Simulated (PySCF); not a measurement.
Sn(H)3(NMe2) (C2H9NSn), SMILES [SnH3][N](C)C.

Geometry optimised at B3LYP-D3(BJ)/def2-SVP. The structure was generated by enumeration; whether it is a known compound was not checked. The def2 effective core potentials stand for the cores of Sn; spin–orbit coupling is left out.

All values below come from PySCF with CAM-B3LYP/def2-TZVP.

The molecule is in vacuum.

Computed frontier levels, gap, dipole moment and polarisability:
```yaml
highest_occupied_level: -7.34 eV
lowest_empty_level: 0.77 eV
orbital_gap: 8.11 eV
dipole_moment: 0.39 D
quadrupole, principal values (traceless, Buckingham form, about the centre of nuclear charge): -3.02, 1.33, 1.69 D·Å
mean_static_polarisability: 74.2 bohr³ (11.00 Å³)
polarisability_principal_values: 66.2, 72.6, 83.9 bohr³
```
